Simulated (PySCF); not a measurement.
Gas-phase reaction: 2 BaCl2 + Br2 = 2 BaBr + 2 Cl2

Computed with PySCF (xtb for GFN2) and rigid-rotor harmonic-oscillator thermochemistry at 1 bar. 'Table' is the NASA 1993 thermochemical table (part measured, part estimated). † marks an energy on the PBE0/def2-TZVP geometry and frequencies; other levels use their own. CCSD(T) freezes the core. Open shells (unrestricted): BaBr (multiplicity 2); the rest are closed-shell singlets. GFN2 has no spin-polarisation term. B3LYP is the form with VWN-RPA correlation. Ba: scalar-relativistic def2 core potential, no spin-orbit coupling. Br: all electrons, no relativistic terms. CCSD(T) isn't extrapolated to the basis-set limit. The table's entry may be an old estimate for BaCl2, BaBr (not checked at source).

```tsv
level	ΔH°(298 K), kJ
table	745.4
B3LYP/def2-TZVP†	744.8
CCSD(T)/def2-SVP†	723.5
GFN2-xTB	266.4
HF/def2-TZVP†	___
PBE0/def2-SVP†	___
LDA/def2-TZVP†	___
```

Task: Complete the blanks.

Result: 
- HF/def2-TZVP†, ΔH°(298 K), kJ: 705.3
- PBE0/def2-SVP†, ΔH°(298 K), kJ: 802.9
- LDA/def2-TZVP†, ΔH°(298 K), kJ: 724.4
